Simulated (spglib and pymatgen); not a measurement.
Space group Imma (No. 74); a = 4.580 Å, b = 7.447 Å, c = 7.426 Å, α = β = γ = 90.00°

```csv
atom,site,symmetry,x,y,z
Nd,4e,mm2,0.0000,0.2500,0.4594
Zn,8h,m..,0.0000,0.5580,0.1648
```

**Question.** How many optical modes are there at Γ, of which symmetry, and which show in IR and Raman spectra?

**Answer.** Point group mmm, 6 atoms in the primitive cell, 18 modes. Γ = 3Ag + B1g + 2B2g + 3B3g + Au + 3B1u + 3B2u + 2B3u. Acoustic: B1u + B2u + B3u. IR active: 2B1u + 2B2u + B3u. Raman active: 3Ag + B1g + 2B2g + 3B3g. Silent: Au. (Labels as in phonopy's character tables, standard setting.)

The structure is the DFT-relaxed one (GGA, GGA+U or r2SCAN) of Materials Project entry mp-30800. By spglib and pymatgen, symprec 0.01 Å.
